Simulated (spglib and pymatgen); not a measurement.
```cif
data_Co4Si4Sm2
_chemical_formula_sum 'Sm2 Co4 Si4'
_space_group_name_H-M_alt 'I4/mmm'
_space_group_IT_number 139
_space_group_name_Hall '-I 4 2'
_cell_length_a 3.89312
_cell_length_b 3.89312
_cell_length_c 9.84654
_cell_angle_alpha 90.000
_cell_angle_beta 90.000
_cell_angle_gamma 90.000
loop_
_atom_site_label
_atom_site_type_symbol
_atom_site_symmetry_multiplicity
_atom_site_Wyckoff_symbol
_atom_site_fract_x
_atom_site_fract_y
_atom_site_fract_z
_atom_site_occupancy
Sm1 Sm 2 a 0.00000 0.00000 0.00000 1
Co1 Co 4 d 0.00000 0.50000 0.25000 1
Si1 Si 4 e 0.00000 0.00000 0.36764 1
```

List the strongest reflections for Cu Kα1 radiation (λ = 1.54056 Å).

Simulated powder pattern, Cu Kα1, λ = 1.54056 Å (kinematic, ideal powder, no thermal factors, no anomalous dispersion; the 30 strongest lines at most, above 1 %, up to 2θ = 90°):

| 2θ (°) | I/Imax (%) | hkl |
|---|---|---|
| 24.57 | 49 | (101) |
| 32.50 | 6.9 | (110) |
| 35.75 | 60 | (103) |
| 36.47 | 18 | (004) |
| 37.40 | 100 | (112) |
| 46.62 | 40 | (200) |
| 52.00 | 17 | (105) |
| 53.40 | 12 | (211) |
| 60.11 | 26 | (213) |
| 60.59 | 15 | (204) |
| 66.25 | 20 | (116) |
| 68.06 | 12 | (220) |
| 71.22 | 2.1 | (107) |
| 72.39 | 13 | (215) |
| 73.55 | 2.4 | (301) |
| 77.46 | 1.4 | (310) |
| 77.49 | 4.1 | (008) |
| 79.33 | 5.8 | (303) |
| 79.76 | 6.6 | (224) |
| 80.32 | 20 | (312) |
| 86.56 | 1.0 | (118) |
| 89.50 | 2.4 | (217) |

The structure is the DFT-relaxed one (GGA, GGA+U or r2SCAN) of Materials Project entry mp-15968. Analysis: spglib and pymatgen, 0.01 Å.
